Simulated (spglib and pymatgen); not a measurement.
Space group P2₁2₁2 (No. 18); a = 5.140 Å, b = 14.613 Å, c = 5.867 Å, α = β = γ = 90.00°

```
atom  site  symmetry       x       y       z
----  ----  --------  ------  ------  ------
Ta      4c         1  0.5142  0.3369  0.0730
Mn      2a       ..2  0.0000  0.0000  0.4222
Mn      2b       ..2  0.5000  0.0000  0.0717
Nb      4c         1  0.0134  0.3383  0.4297
O       4c         1  0.3440  0.2562  0.3769
O       4c         1  0.1621  0.7447  0.1179
O       4c         1  0.6541  0.0812  0.3669
O       4c         1  0.1534  0.0822  0.1328
O       4c         1  0.1902  0.0995  0.6520
O       4c         1  0.1931  0.4007  0.1498
```

**Question.** List all atoms of the conventional cell.

**Answer.** 36 atoms, in fractional coordinates:

```json
[
 {"atom": "Ta", "x": "0.0142", "y": "0.1631", "z": "0.9270"},
 {"atom": "Ta", "x": "0.4858", "y": "0.6631", "z": "0.0730"},
 {"atom": "Ta", "x": "0.5142", "y": "0.3369", "z": "0.0730"},
 {"atom": "Ta", "x": "0.9858", "y": "0.8369", "z": "0.9270"},
 {"atom": "Mn", "x": "0.0000", "y": "0.0000", "z": "0.4222"},
 {"atom": "Mn", "x": "0.5000", "y": "0.5000", "z": "0.5778"},
 {"atom": "Mn", "x": "0.0000", "y": "0.5000", "z": "0.9283"},
 {"atom": "Mn", "x": "0.5000", "y": "0.0000", "z": "0.0717"},
 {"atom": "Nb", "x": "0.0134", "y": "0.3383", "z": "0.4297"},
 {"atom": "Nb", "x": "0.4866", "y": "0.8383", "z": "0.5703"},
 {"atom": "Nb", "x": "0.5134", "y": "0.1617", "z": "0.5703"},
 {"atom": "Nb", "x": "0.9866", "y": "0.6617", "z": "0.4297"},
 {"atom": "O", "x": "0.1560", "y": "0.7562", "z": "0.6231"},
 {"atom": "O", "x": "0.3440", "y": "0.2562", "z": "0.3769"},
 {"atom": "O", "x": "0.6560", "y": "0.7438", "z": "0.3769"},
 {"atom": "O", "x": "0.8440", "y": "0.2438", "z": "0.6231"},
 {"atom": "O", "x": "0.1621", "y": "0.7447", "z": "0.1179"},
 {"atom": "O", "x": "0.3379", "y": "0.2447", "z": "0.8821"},
 {"atom": "O", "x": "0.6621", "y": "0.7553", "z": "0.8821"},
 {"atom": "O", "x": "0.8379", "y": "0.2553", "z": "0.1179"},
 {"atom": "O", "x": "0.1541", "y": "0.4188", "z": "0.6331"},
 {"atom": "O", "x": "0.3459", "y": "0.9188", "z": "0.3669"},
 {"atom": "O", "x": "0.6541", "y": "0.0812", "z": "0.3669"},
 {"atom": "O", "x": "0.8459", "y": "0.5812", "z": "0.6331"},
 {"atom": "O", "x": "0.1534", "y": "0.0822", "z": "0.1328"},
 {"atom": "O", "x": "0.3466", "y": "0.5822", "z": "0.8672"},
 {"atom": "O", "x": "0.6534", "y": "0.4178", "z": "0.8672"},
 {"atom": "O", "x": "0.8466", "y": "0.9178", "z": "0.1328"},
 {"atom": "O", "x": "0.1902", "y": "0.0995", "z": "0.6520"},
 {"atom": "O", "x": "0.3098", "y": "0.5995", "z": "0.3480"},
 {"atom": "O", "x": "0.6902", "y": "0.4005", "z": "0.3480"},
 {"atom": "O", "x": "0.8098", "y": "0.9005", "z": "0.6520"},
 {"atom": "O", "x": "0.1931", "y": "0.4007", "z": "0.1498"},
 {"atom": "O", "x": "0.3069", "y": "0.9007", "z": "0.8502"},
 {"atom": "O", "x": "0.6931", "y": "0.0993", "z": "0.8502"},
 {"atom": "O", "x": "0.8069", "y": "0.5993", "z": "0.1498"}
]
```

Structure: Materials Project mp-1217948, relaxed with DFT. Analysis: spglib and pymatgen, 0.01 Å.
